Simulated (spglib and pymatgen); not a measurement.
```
CELL_PARAMETERS angstrom
      6.28824     0.00000     0.00000
      0.00000     6.28824     0.00000
      0.00000     0.00000    12.77533
ATOMIC_POSITIONS crystal
  In 0.00000 0.50000 0.25572
  In 0.50000 0.00000 0.74428
  In 0.00000 0.50000 0.74428
  In 0.50000 0.00000 0.25572
  In 0.50000 0.50000 0.00000
  Ag 0.00000 0.00000 0.50000
  Te 0.73109 0.26891 0.38586
  Te 0.26891 0.26891 0.61414
  Te 0.26891 0.73109 0.38586
  Te 0.73109 0.73109 0.61414
  Te 0.22717 0.77283 0.88623
  Te 0.77283 0.77283 0.11377
  Te 0.77283 0.22717 0.88623
  Te 0.22717 0.22717 0.11377
```

Question: Write the same structure as an XYZ file.

Answer: 
```xyz
14
Lattice="6.2882 0.0000 0.0000 0.0000 6.2882 0.0000 0.0000 0.0000 12.7753" Properties=species:S:1:pos:R:3 pbc="T T T"
In     0.0000     3.1441     3.2669
In     3.1441     0.0000     9.5084
In     0.0000     3.1441     9.5084
In     3.1441     0.0000     3.2669
In     3.1441     3.1441     0.0000
Ag     0.0000     0.0000     6.3877
Te     4.5973     1.6910     4.9295
Te     1.6910     1.6910     7.8458
Te     1.6910     4.5973     4.9295
Te     4.5973     4.5973     7.8458
Te     1.4285     4.8597    11.3219
Te     4.8597     4.8597     1.4534
Te     4.8597     1.4285    11.3219
Te     1.4285     1.4285     1.4534
```

Coordinates from mp-569813 of the Materials Project (computed, not measured). (spglib and pymatgen; tolerance 0.01 Å.)
